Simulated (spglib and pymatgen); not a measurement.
# BaIn in Cmcm

Space group Cmcm (No. 63); a = 8.3002 Å, b = 12.7605 Å, c = 5.5928 Å, α = 90.00°, β = 90.00°, γ = 90.00°

```tsv
atom	site	symmetry	x	y	z
Ba	4c	m2m	0.0000	0.6774	0.2500
Ba	4c	m2m	0.0000	0.1249	0.2500
In	8g	..m	0.1981	0.4234	0.2500
```

The cell is strained by +2 % along [001]; perpendicular directions and fractional coordinates are kept.

Task: Give the symmetry of the changed crystal and its independent sites.

Result: Orthorhombic, point group mmm (order 8, from 8), Pearson symbol oS16. Geometry alone; nothing is said of energy. Sites in one of the equivalent settings:

Space group Cmcm (No. 63); a = 8.300 Å, b = 12.760 Å, c = 5.705 Å, α = β = γ = 90.00°

```
atom  site  symmetry       x       y       z
----  ----  --------  ------  ------  ------
Ba      4c       m2m  0.0000  0.6774  0.2500
Ba      4c       m2m  0.0000  0.1249  0.2500
In      8g       ..m  0.1981  0.4234  0.2500
```

The structure is the DFT-relaxed one (GGA, GGA+U or r2SCAN) of Materials Project entry mp-31509. (spglib and pymatgen; tolerance 0.01 Å.)
